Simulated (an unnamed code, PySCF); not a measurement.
Reaction (SMILES): CC[CH][C@H](C)O -> [CH2]CC(O)CC
Geometries: B3LYP-D3(BJ)/def2-TZVP minima from the unnamed code, one conformer each, not searched for the lowest.

Quantity: isomerisation energy (0 K, with B3LYP-D3(BJ) harmonic zero-point energies from PySCF), in kcal/mol. Cores are frozen in the correlated levels unless marked. Open shells are spin-unrestricted. Spin-orbit coupling is left out. Non-relativistic. Basis-set limits of correlation are two-point, X^-3; Hartree-Fock from the larger set. [CCSD(T)-MP2]/basis is that difference in the basis named.

```tsv
level	program	isomerisation energy (kcal/mol)
PBE-D3(BJ)/def2-TZVPD	unnamed code + dftd3	2.3
revPBE-D3(BJ)/def2-TZVPD	unnamed code + dftd3	2.3
revPBE-D4/def2-TZVPD	unnamed code + dftd4	2.0
r2SCAN-D3(BJ)/def2-TZVPD	unnamed code + dftd3	1.4
r2SCANh/def2-TZVPD	unnamed code	1.2
MP2/cc-pwCVTZ	unnamed code	-0.3
RI-MP2/CBS(cc-pVTZ,cc-pVQZ)+[CCSD(T)-MP2]/cc-pVTZ	unnamed code	0.7
```
